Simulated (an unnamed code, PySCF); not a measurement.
Bond stretch in HBr (cation, charge +1), lowest doublet found (which spin is the ground state isn't settled by this scan).

- ROCCSDT(Q) = unnamed code with CCSDT(Q)/B on ROHF/aug-cc-pVDZ, cores with 3d frozen
- UKS-B3LYP/6-31G* = PySCF with unrestricted B3LYP/6-31G*, spherical d
- ROCCSD(T) = CCSD(T) on ROHF/aug-cc-pVDZ, cores with 3d frozen run with the unnamed code
- NEVPT2 = SC NEVPT2 on CASSCF(7,5)/aug-cc-pVDZ, cores with 3d frozen (unnamed code)
- FCI = full CI/aug-cc-pVDZ, cores with 3d frozen (unnamed code)

Energies are in kJ/mol, each relative to the lowest point of its own curve between 1.19 and 1.79 Å, where full CI is lowest.

```
R / Å  ROCCSDT(Q)  UKS-B3LYP/6-31G*  ROCCSD(T)  NEVPT2    FCI
-----  ----------  ----------------  ---------  ------  -----
1.08        318.2             326.1      317.9   319.9  318.2
1.19        128.4             132.7      128.1   129.8  128.4
1.26         61.4              64.2       61.2    62.6   61.4
1.31         31.4              33.2       31.2    32.3   31.4
1.36         12.6              13.7       12.5    13.2   12.6
1.43          0.7               1.1        ___     1.0    0.7
1.48          0.0               0.0        0.0     0.0    0.0
1.54          5.4               5.1        5.5     5.1    5.4
1.57         10.1               9.6       10.2     9.6   10.1
1.63         22.5              21.7       22.7    21.7   22.5
1.69         37.8              36.7       38.1    36.7   37.8
1.79         67.1              65.6       67.5    65.7   67.1
1.90        101.5              99.6      102.2    99.8  101.5
2.05        147.7             145.1      148.7   145.8  147.7
2.20        189.9             185.6      191.3   188.0  189.9
2.43        244.3             232.1      245.9   242.2  244.2
2.65        284.2             261.3      285.7   282.0  284.2
2.95            —             286.0          —   318.4  321.8
3.30            —               ___          —   340.7  346.1
3.75            —               ___          —   351.9  359.0
4.42            —               ___          —   356.4  364.2
5.13            —               ___          —   357.6  365.5
```

Question: What belongs in the gaps?

Answer: 
- 1.43, ROCCSD(T): 0.6
- 3.30, UKS-B3LYP/6-31G*: 302.1
- 3.75, UKS-B3LYP/6-31G*: 311.5
- 4.42, UKS-B3LYP/6-31G*: 313.3
- 5.13, UKS-B3LYP/6-31G*: 309.1

Dashes: no converged value, or the column stops at the first point that the program doubted or that broke a chosen test of continuity, which isn't proof of a fault.

The T1 diagnostic of CCSD on the restricted reference of ROCCSDT(Q), ROCCSD(T) exceeds 0.045 at 2.43 to 3.75 Å. The unrestricted determinant behind UKS-B3LYP/6-31G* is spin-contaminated at 2.43 to 5.13 Å (<S²> up to 1.4, against 0.75 for a pure doublet).
